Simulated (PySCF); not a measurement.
Gas-phase reaction: c-Si₃H₆ → 3 SiH + 3 H

Method: PySCF energies (xtb for GFN2) plus ideal-gas RRHO corrections (1 bar). † marks an energy on the PBE0/def2-TZVP geometry and frequencies; other levels use their own. MP2 and CCSD(T) freeze the core. Open shells (unrestricted): SiH (multiplicity 2), H (multiplicity 2); the rest are closed-shell singlets. GFN2 has no spin-polarisation term. Spin-orbit splitting is ignored; it lowers the true energy and changes the entropy of SiH. B3LYP is the form with VWN-RPA correlation. c-Si₃H₆: computed as isolated molecules; such fragments, hydroxides, amides, oligomers or adducts are transient or little studied in the gas. MP2 isn't extrapolated to the basis-set limit. CCSD(T) isn't extrapolated to the basis-set limit. Warning, large T1 diagnostic: SiH (CCSD(T)/def2-TZVPP†).

```json
[
 {"level": "B3LYP/def2-TZVP†", "ΔH°(298 K), kJ": "1457"},
 {"level": "CCSD(T)/def2-TZVPP†", "ΔH°(298 K), kJ": "___"},
 {"level": "GFN2-xTB", "ΔH°(298 K), kJ": "1563"},
 {"level": "MP2/def2-SVP†", "ΔH°(298 K), kJ": "1417"},
 {"level": "PBE/def2-TZVP†", "ΔH°(298 K), kJ": "___"},
 {"level": "r2SCAN/def2-TZVP†", "ΔH°(298 K), kJ": "1544"},
 {"level": "ωB97X-V/def2-TZVP†", "ΔH°(298 K), kJ": "___"}
]
```

Q: What belongs in the gaps?

A: 
- CCSD(T)/def2-TZVPP†, ΔH°(298 K), kJ: 1473
- PBE/def2-TZVP†, ΔH°(298 K), kJ: 1498
- ωB97X-V/def2-TZVP†, ΔH°(298 K), kJ: 1536
